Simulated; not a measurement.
Worked example: self-consistent single point of LiScF4 (I4_1/a, 12 atoms in the cell) in the unnamed code.

Computed with PBE0, default PAW files made with PBE (plane waves; the unnamed code).

```yaml
crystal:
  lattice:
    - [-2.58442, 2.58442, 5.20194]
    - [2.58442, -2.58442, 5.20194]
    - [2.58442, 2.58442, -5.20194]
  atoms:
    - { symbol: Li, position: [0.00000, 0.00000, 0.00000] }
    - { symbol: Li, position: [0.75000, 0.25000, 0.50000] }
    - { symbol: Sc, position: [0.25000, 0.75000, 0.50000] }
    - { symbol: Sc, position: [0.50000, 0.50000, 0.00000] }
    - { symbol: F, position: [0.25868, 0.37008, 0.46782] }
    - { symbol: F, position: [0.12008, 0.15226, 0.61140] }
    - { symbol: F, position: [0.90226, 0.79086, 0.53218] }
    - { symbol: F, position: [0.54086, 0.50868, 0.38860] }
    - { symbol: F, position: [0.49132, 0.87992, 0.03218] }
    - { symbol: F, position: [0.62992, 0.09774, 0.88860] }
    - { symbol: F, position: [0.84774, 0.45914, 0.96782] }
    - { symbol: F, position: [0.20914, 0.74132, 0.11140] }
```

Reference input (self-consistent single point, DFT, HSE06, plane waves, default PAW files made with PBE): basis.ecutwfc = 420 eV; kpoints.mp_grid.grid = 3 3 3; hamiltonian.xc = hse06; hamiltonian.pseudopotentials = {kind: paw} (the program's default PAW files); scf.occupations.method = fixed. This run's input differs from it in these lines:

Input for the unnamed code:
```diff
@@ -24,3 +24,3 @@
 hamiltonian:
-  xc: hse06
+  xc: pbe0
   pseudopotentials:
```

Log, with long lists cut:

```
   [... inner SCF lines left out ...]
SCF 1 stopped early in 3 iterations: F = -11168.662219 eV  dr2 = 8.82e-5
Functional: x = 0.75 pbe(κ = 0.804, μ = 0.2195149727645171) + 0.25 exact, c = pbe(β = 0.06672455060314922)
Exchange kernel: α = 0.2500, full range, Wigner–Seitz truncation, v(0) = 8340.1808 eV·Å³, q-mesh 3×3×3, nearest image of the exchange supercell L = 15.51 Å, …
SCF 2 stopped early in 6 iterations: F = -11169.896401 eV  dr2 = 1.15e-5
hybrid outer 1: dexx = +5.845e-2 eV, tail = 1.10e-4 eV
   [... lines left out ...]
hybrid outer 2: dexx = +3.006e-6 eV, tail = 5.55e-8 eV, Δε = 9.84e-4 eV (about 2.39e-5 eV left of the loop's levels), ΔF = 1.15e-2 eV/Å (tail 1.25e-3)
Exchange kernel: α = 0.2500, full range, Wigner–Seitz truncation, v(0) = 8340.1808 eV·Å³, q-mesh 3×3×3, nearest image of the exchange supercell L = 15.51 Å, …
SCF 4 converged in 2 iterations: F = -11169.896900 eV  dr2 = 2.68e-10
hybrid outer 3: dexx = +1.156e-9 eV, tail = 6.84e-10 eV, Δε = 8.98e-5 eV (about 1.17e-5 eV left of the loop's levels), ΔF = 2.41e-4 eV/Å (tail 1.42e-4)
hybrid SCF converged: 3 outer / 13 inner (+3 warm-up), last move |dexx| = 1.16e-9 eV, tail = 6.84e-10 eV
Stability not checked (fock_operator)
Free energy (F): -11169.896900 eV
Frozen-core exchange: fock
Internal energy: -11169.896900 eV  (E = F + TS)
E sigma→0 (E₀):  -11169.896900 eV
Fermi energy:    -0.002165 eV
--- Forces (eV/Å), atoms counted from 1 ---
  atom   1  Li     0.00000000     0.00000000     0.00000000
  atom   2  Li    -0.00000000    -0.00000000     0.00000000
  atom   3  Sc    -0.00000000     0.00000000     0.00000000
  atom   4  Sc    -0.00000000     0.00000000     0.00000000
   [... lines left out ...]
  atom  12  F     -0.20776506     0.37056512    -0.01894354
--- Stress (GPa, compression-positive) ---
      -10.006855       0.000009       0.000000
       -0.000009     -10.006855       0.000000
        0.000000       0.000000      -9.433760
  P = ⅓ Tr σ = -9.8158 GPa (-98.158 kbar)
  The stress holds the Pulay correction. Without it, at fixed plane waves, as pw.x and ABINIT print it: P = -10.1524 GPa
```

The run converged, with 16 iterations in all over 4 SCF loops. Against the reference run the pressure goes from -9.71 to -9.82 GPa, the largest force hardly changes (0.420 to 0.425 eV/Å) and the gap on the mesh goes from 8.222 to 9.019 eV.

The starting cell comes from a database of computed structures (which also holds hypothetical and non-ambient phases and stackings), without a prior relaxation at this level. Its lattice was rescaled by a random factor within 2.5 % of one. With a pressure of about -10 GPa the cell is away from its equilibrium volume at this level. The unnamed code's pressure includes its estimate of the finite-basis (Pulay) stress.

Cost on one core of a shared machine: roughly 40 s.
